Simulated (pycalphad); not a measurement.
All values are pycalphad results on the COST 507 light-alloy database (1999) (1 atm), not direct measurements. These are 1990s assessments: newer ones move some temperatures and phases. Kinetics are ignored, which matters at the lower temperatures.

Molar enthalpy of Ti-7.72Nb (at.%) in equilibrium (SER reference):

| T (K) | H (kJ/mol) | phases |
|---|---|---|
| 2850 | 112.61 | liquid |
| 2650 | 103.42 | liquid |
| 2450 | 94.27 | liquid |
| 2250 | 85.15 | liquid |
| 2150 | 80.60 | liquid |
| 2050 | 76.06 | liquid |
| 1950 | 56.62 | bcc |
| 1850 | 52.93 | bcc |
| 1650 | 45.98 | bcc |
| 1450 | 39.51 | bcc |
| 1250 | 33.41 | bcc |
| 1050 | 27.56 | bcc |
| 850 | 16.87 | hcp + bcc |
| 650 | 9.89 | hcp + bcc |

Cooling from 2050 K to 1950 K, across the freezing range, releases 19.4 kJ/mol, or 379 J/g. The slope is 45 J/(mol K) in the liquid and 37 J/(mol K) just below the solidus, where it includes any heat of precipitation. Liquidus 1966 K, solidus 1959 K. Changes were sought between steps of 100 K, so a narrower field can be missed.
